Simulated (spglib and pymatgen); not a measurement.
Space group R-3, hexagonal axes (No. 148); a = b = 4.9259 Å, c = 13.7339 Å, α = β = 90.00°, γ = 120.00°

| atom | site | symmetry | x | y | z |
|---|---|---|---|---|---|
| Mn | 6c | 3. | 0.0000 | 0.0000 | 0.1579 |
| Co | 6c | 3. | 0.0000 | 0.0000 | 0.3576 |
| O | 18f | 1 | 0.3501 | 0.0356 | 0.0888 |

### Question
Treat the ions as point charges Mn +4, Co +2, O -2: what are the Madelung potentials and the lattice sum per formula unit?

### Answer
Ewald energy -192.16 eV per MnCoO3 (-18540 kJ/mol). Potentials: Mn (6c) -43.79 V, Co (6c) -26.29 V, O (18f) 26.09 V (zero of potential: the cell average). This is the point-charge term alone, without repulsion, polarisation or covalency.

Structure: Materials Project mp-20641, relaxed with DFT. Worked out with spglib and pymatgen to 0.01 Å.
